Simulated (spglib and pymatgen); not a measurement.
Space group I4/mmm (No. 139); a = b = 4.069 Å, c = 9.866 Å, α = β = γ = 90.00°

```
atom  site  symmetry       x       y       z
----  ----  --------  ------  ------  ------
Nd      2a     4/mmm  0.0000  0.0000  0.0000
Si      4e       4mm  0.0000  0.0000  0.3782
Cu      4d      -4m2  0.0000  0.5000  0.2500
```

Task: Generate every atomic position in the conventional cell.

Result: 10 atoms, in fractional coordinates:

| atom | x | y | z |
|---|---|---|---|
| Nd | 0.0000 | 0.0000 | 0.0000 |
| Nd | 0.5000 | 0.5000 | 0.5000 |
| Si | 0.0000 | 0.0000 | 0.3782 |
| Si | 0.0000 | 0.0000 | 0.6218 |
| Si | 0.5000 | 0.5000 | 0.1218 |
| Si | 0.5000 | 0.5000 | 0.8782 |
| Cu | 0.0000 | 0.5000 | 0.2500 |
| Cu | 0.0000 | 0.5000 | 0.7500 |
| Cu | 0.5000 | 0.0000 | 0.2500 |
| Cu | 0.5000 | 0.0000 | 0.7500 |

Structure: Materials Project mp-2877, relaxed with DFT. (spglib and pymatgen; tolerance 0.01 Å.)
